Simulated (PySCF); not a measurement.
Gas-phase reaction: 3 SiOF2 ⇌ 2 SiF2 + SiO + 2 FO

Method: PySCF energies plus ideal-gas RRHO corrections (1 bar). † marks an energy on the PBE0/def2-TZVP geometry and frequencies; other levels use their own. CCSD(T) freezes the core. 6-31G* has spherical d functions here. Open shells (unrestricted): FO (multiplicity 2, electronic degeneracy 4); the rest are closed-shell singlets. Spin-orbit splitting is ignored; it lowers the true energy and changes the entropy of FO. B3LYP is the form with VWN-RPA correlation. SiOF2: computed as isolated molecules; such fragments, hydroxides, amides, oligomers or adducts are transient or little studied in the gas. CCSD(T) isn't extrapolated to the basis-set limit; its ΔH°(298 K) is 1373.5 kJ in def2-SVP and 1537.0 kJ in def2-TZVPP. The harmonic model lacks anharmonicity and excited electronic states, which grow with temperature; levels with a mode under 35 cm⁻¹ are left out. Warning, large T1 diagnostic: SiO (CCSD(T)/def2-SVP†).

ΔH° and ΔS° at 298 K: B3LYP/6-31G* 1371 kJ, 327 J/K; B3LYP/def2-TZVP† 1469 kJ, 328 J/K; CCSD(T)/def2-SVP† 1373 kJ, 328 J/K; HF/6-31G* 1317 kJ, 332 J/K; M06-2X/def2-TZVP† 1567 kJ, 328 J/K.

Question: With the heat capacities included, give log10 K (1 bar) at 600, 1000, 1600, 2000, 2500 K from B3LYP/6-31G*, B3LYP/def2-TZVP†, CCSD(T)/def2-SVP†, HF/6-31G*, M06-2X/def2-TZVP†.

Answer: 
```json
[
 {"T (K)": "600", "B3LYP/6-31G*": "-102.3", "B3LYP/def2-TZVP†": "-110.8", "CCSD(T)/def2-SVP†": "-102.4", "HF/6-31G*": "-97.2", "M06-2X/def2-TZVP†": "-119.3"},
 {"T (K)": "1000", "B3LYP/6-31G*": "-54.7", "B3LYP/def2-TZVP†": "-59.7", "CCSD(T)/def2-SVP†": "-54.7", "HF/6-31G*": "-51.4", "M06-2X/def2-TZVP†": "-64.8"},
 {"T (K)": "1600", "B3LYP/6-31G*": "-28.0", "B3LYP/def2-TZVP†": "-31.1", "CCSD(T)/def2-SVP†": "-28.0", "HF/6-31G*": "-25.8", "M06-2X/def2-TZVP†": "-34.3"},
 {"T (K)": "2000", "B3LYP/6-31G*": "-19.2", "B3LYP/def2-TZVP†": "-21.7", "CCSD(T)/def2-SVP†": "-19.2", "HF/6-31G*": "-17.3", "M06-2X/def2-TZVP†": "-24.2"},
 {"T (K)": "2500", "B3LYP/6-31G*": "-12.2", "B3LYP/def2-TZVP†": "-14.2", "CCSD(T)/def2-SVP†": "-12.2", "HF/6-31G*": "-10.6", "M06-2X/def2-TZVP†": "-16.2"}
]
```
